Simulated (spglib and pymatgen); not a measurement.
```cif
data_Ga2Mn2Ni2
_chemical_formula_sum 'Mn2 Ga2 Ni2'
_space_group_name_H-M_alt 'P63/mmc'
_space_group_IT_number 194
_space_group_name_Hall '-P 6c 2c'
_cell_length_a 4.12874
_cell_length_b 4.12874
_cell_length_c 5.16619
_cell_angle_alpha 90.000
_cell_angle_beta 90.000
_cell_angle_gamma 120.000
loop_
_atom_site_label
_atom_site_type_symbol
_atom_site_symmetry_multiplicity
_atom_site_Wyckoff_symbol
_atom_site_fract_x
_atom_site_fract_y
_atom_site_fract_z
_atom_site_occupancy
Mn1 Mn 2 a 0.00000 0.00000 0.00000 1
Ga1 Ga 2 c 0.33333 0.66667 0.25000 1
Ni1 Ni 2 d 0.66667 0.33333 0.25000 1
```

Question: Decompose the zone-centre vibrations into irreducible representations and say which are IR or Raman active.

Answer: Point group 6/mmm, 6 atoms in the primitive cell, 18 modes. Γ = 2B1g + 2E2g + 3A2u + B2u + 3E1u + E2u. Acoustic: A2u + E1u. IR active: 2A2u + 2E1u. Raman active: 2E2g. Silent: 2B1g + B2u + E2u. (Labels as in phonopy's character tables, standard setting.)

Coordinates from mp-1210773 of the Materials Project (computed, not measured). Analysis: spglib and pymatgen, 0.01 Å.
